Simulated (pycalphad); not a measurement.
Computed with pycalphad from the COST 507 light-alloy database (1999), at 1 atm. The data set is of 1999 and partly superseded. Kinetics are ignored, which matters at the lower temperatures.

**Al-7.71Li-8.6Cu (at.%): equilibrium cooling sequence**

```tsv
T (K)	phases above	phases below
870.4	LIQUID	FCC_A1 + LIQUID
811.2	FCC_A1 + LIQUID	ALCULI_T1 + FCC_A1 + LIQUID
805.6	ALCULI_T1 + FCC_A1 + LIQUID	ALCULI_T1 + ALCULI_TB + FCC_A1
```

Changes were sought between steps of 25 K, so a narrower field can be missed.

Database names, with the compositions (at.%) that they take in these runs: ALCULI_TB: Al 60 Cu 32 Li 8; ALCULI_T1: Al 50 Li 25 Cu 25. FCC_A1 is fcc.
